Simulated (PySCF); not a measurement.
Gas-phase reaction: SnCl2 + Cl2 → SnCl4

Computed with PySCF and rigid-rotor harmonic-oscillator thermochemistry at 1 bar. † marks an energy on the PBE0/def2-TZVP geometry and frequencies; other levels use their own. MP2 and CCSD(T) freeze the core. All species are closed-shell singlets. Sn: scalar-relativistic def2 core potential, no spin-orbit coupling. MP2 isn't extrapolated to the basis-set limit. CCSD(T) isn't extrapolated to the basis-set limit.

```
level                ΔH°(298 K), kJ
-------------------  --------------
CCSD(T)/def2-TZVPP†            -292
M06-2X/def2-TZVP†              -303
MP2/def2-SVP†                   ___
MP2/def2-TZVPP†                -303
PBE0/def2-TZVP                  ___
LDA/def2-TZVP†                  ___
ωB97X-V/def2-TZVP†             -296
```

Task: Some entries are withheld; supply them.

Result: 
- MP2/def2-SVP†, ΔH°(298 K), kJ: -341
- PBE0/def2-TZVP, ΔH°(298 K), kJ: -273
- LDA/def2-TZVP†, ΔH°(298 K), kJ: -274
